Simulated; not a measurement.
Worked example: self-consistent single point of a (001) slab of SiOs (parent structure as set up here; 4 atoms in the cell) in the unnamed code.

Method of the run: PBE (plane waves, PAW; the unnamed code).

```
OsSi
1.0
    3.88978     0.00000     0.00000
   -1.94489     3.36865     0.00000
    0.00000     0.00000    20.04780
Si Os
2 2
Direct
  0.33333   0.66667   0.39905
  0.66667   0.33333   0.53365
  0.00000   0.00000   0.60095
  0.00000   0.00000   0.46635
```

Reference input (self-consistent single point, DFT, PBE, plane waves, default PAW files): basis.ecutwfc = 30.9 Ry; kpoints.mp_grid.grid = 10 10 1; hamiltonian.xc = pbe; hamiltonian.pseudopotentials = {kind: paw} (the program's default PAW files); scf.occupations.method = gaussian; scf.occupations.width = 0.0037 Ry. This run's input differs from it in these lines:

Input for the unnamed code:
```diff
@@ -12,3 +12,3 @@
 basis:
-  ecutwfc: 30.9 Ry
+  ecutwfc: 54.0 Ry
 kpoints:
```

Output (repeated stretches shortened):

```
SCF iter   1: F=—  HF=-24035.173938 eV  |F-HF|=—  |Δ(HF+E_count)|=         —  Δρ=5.77e-3  dr2=1.68e-1  ethr=1.77e-3  ⟨swp⟩=8.4  Hψ=1800  notcnv=0
all-band conjugate gradients solve this SCF's bands
preconditioner: auto → LDOS
SCF iter   2: F=—  HF=-24035.174374 eV  |F-HF|=—  |Δ(HF+E_count)|=   4.36e-4  Δρ=3.91e-3  dr2=1.44e-1  ethr=4.21e-4  ⟨swp⟩=2.9  Hψ=627  notcnv=0
   [... lines left out ...]
SCF iter   5: F=—  HF=-24035.160986 eV  |F-HF|=—  |Δ(HF+E_count)|=   2.87e-5  Δρ=1.55e-4  dr2=1.17e-4  ethr=1.39e-6  ⟨swp⟩=2.3  Hψ=480  notcnv=0
SCF iter   6: F=—  HF=-24035.160982 eV  |F-HF|=—  |Δ(HF+E_count)|=   3.68e-6  Δρ=4.50e-5  dr2=1.20e-5  ethr=2.92e-7  ⟨swp⟩=2.6  Hψ=468  notcnv=0
SCF iter   7: F=—  HF=-24035.160926 eV  |F-HF|=—  |Δ(HF+E_count)|=   5.60e-5  Δρ=1.43e-5  dr2=7.88e-7  ethr=3.00e-8  ⟨swp⟩=1.9  Hψ=422  notcnv=0
SCF iter   8: F=-24035.160927 eV  HF=-24035.160927 eV  |F-HF|=1.16e-8  |Δ(HF+E_count)|=   4.27e-7  Δρ=3.73e-6  dr2=8.77e-8  ethr=2.50e-10  ⟨swp⟩=4.4  Hψ=1566  notcnv=0
SCF 1 converged in 8 iterations: F = -24035.160927 eV  dr2 = 8.77e-8
Free energy (F): -24035.160927 eV
Internal energy: -24035.153188 eV  (E = F + TS)
E sigma→0 (E₀):  -24035.157057 eV
Entropy (-TS):   -0.007738 eV (-1.935 meV/atom)
Fermi energy:    0.543521 eV
--- Forces (eV/Å), atoms counted from 1 ---
  atom   1  Si     0.00000000     0.00000000     2.99111256
  atom   2  Si     0.00000000     0.00000000     1.37997116
  atom   3  Os     0.00000000     0.00000000    -3.66117757
  atom   4  Os     0.00000000     0.00000000    -0.70972415
--- Stress (GPa, compression-positive) ---
       -7.546058       0.000000       0.000000
        0.000000      -7.546058       0.000000
        0.000000       0.000000      -7.352003
  P = ⅓ Tr σ = -7.4814 GPa (-74.814 kbar)
  The stress holds the Pulay correction. Without it, at fixed plane waves, as pw.x and ABINIT print it: P = -7.4816 GPa
```

The run converged in 8 iterations. Against the reference run the free energy falls by 1.2 meV/atom and the largest force hardly changes (3.660 to 3.661 eV/Å).

The starting cell was generated: these elements placed on a structure prototype, without a prior relaxation; it need not be a known phase or ordering of this composition. The slab is cut from that crystal, and its faces are unrelaxed. Its lattice was rescaled in the plane by a random factor within 2.5 % of one. Spin-orbit coupling is off. Spin polarisation is off. The two faces of this cut differ, and no dipole correction was used. Forces in this geometry exceed 1 eV/Å.
